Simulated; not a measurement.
Excitons in LiF (Griceite).

```cif
data_structure
_symmetry_space_group_name_H-M 'P 1'
_symmetry_Int_Tables_number 1
_cell_length_a 2.8482
_cell_length_b 2.8482
_cell_length_c 2.8482
_cell_angle_alpha 60.000
_cell_angle_beta 60.000
_cell_angle_gamma 60.000
_cell_volume 16.34
loop_
_atom_site_label
_atom_site_type_symbol
_atom_site_fract_x
_atom_site_fract_y
_atom_site_fract_z
_atom_site_occupancy
Li1 Li 0.00000 0.00000 0.00000 1
F2 F 0.50000 0.50000 0.50000 1
```

The cell and positions come from the Crystallography Open Database and are kept as given unless a step says otherwise.

A Bethe-Salpeter run (PBE orbitals; 8×8×8 mesh, bands v3 to c2, scissors 4.311 eV, screening to 150 eV, broadening 0.15 eV) has a direct gap of 13.41 eV among its transition levels and RPA ε∞ of 1.97.

Question: How strongly is the lowest exciton bound, is it bright, and where is the triplet?

The lowest singlet lies at 11.254 eV, 2.152 eV below the direct gap of 13.406 eV and is bright. The lowest triplet lies 364 meV below the lowest singlet; electron-hole exchange lifts the singlet. Averaged over the axes and within the window, the tallest peak of ε₂ lies at 16.0 eV without the electron-hole interaction and at 11.3 eV with it (not always the same feature), and its height goes from 3.7 to 9.8; the share of the area under ε₂ that lies below the direct gap goes from 2 % (broadening alone) to 59 %. One cell of this mesh carries a screened Coulomb term of about 1.02 eV (Madelung constant of a cube times e² over ε∞ and the supercell's size), and the binding is 2.1 times that, so the term does not set it; only a second mesh can show it settled.

Limits: static screening, a rigid shift from a G0W0 run not at the basis limit.

Cost of the run (G0W0 and BSE, PBE, LiF, 2 atoms, k-mesh 8×8×8, cutoff 420 eV, 26 empty bands, screening cutoff 150 eV, plasmon pole): 14 s of wall time on 1 × NVIDIA H100 80GB HBM3 (shared by up to 6 runs) with 3 threads of AMD EPYC 7R13 (Zen 3), shared host.

[Paths, hosts, dates, memory and timing lines, banners, echoed tables and standing remarks are left out of the program output.]

[Logs are printed without paths, hosts, clocks, repeated set-up lines and the standing remarks that a program may print on its own settings, such as how far it seeks lower states.]

[Runs of the session that timed out or met a known fault of the program may be left out.]

[Cells called generated may have been cut or substituted from an entry of the Crystallography Open Database or the Materials Project.]

[Hosts, paths, dates, database ids (printed as entryN), source tags and the programs' standing remarks are cut or masked in the printed files.]
